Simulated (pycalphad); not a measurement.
CALPHAD calculation (pycalphad, COST 507 light-alloy database (1999)), 1 atm. The data set is of 1999 and partly superseded. Kinetics are ignored, which matters at the lower temperatures.

Task: How does the equilibrium phase assembly of Al-75.8Ti (at.%) change on cooling from 2327 °C to 247 °C?

Result: 
```json
[
 {"T (°C)": "1712.5", "phases above": "LIQUID", "phases below": "BCC_A2 + LIQUID"},
 {"T (°C)": "1711.1", "phases above": "BCC_A2 + LIQUID", "phases below": "BCC_A2"},
 {"T (°C)": "1185.2", "phases above": "BCC_A2", "phases below": "BCC_A2 + HCP_A3"},
 {"T (°C)": "1163.5", "phases above": "BCC_A2 + HCP_A3", "phases below": "HCP_A3"},
 {"T (°C)": "1122.4", "phases above": "HCP_A3", "phases below": "ALM_D019 + HCP_A3"},
 {"T (°C)": "1038.7", "phases above": "ALM_D019 + HCP_A3", "phases below": "ALM_D019"}
]
```
Changes were sought between steps of 40 K, so a narrower field can be missed.

Database names, with the compositions (at.%) that they take in these runs: ALM_D019: Ti 75 Al 24. BCC_A2 is bcc; HCP_A3 is hcp.
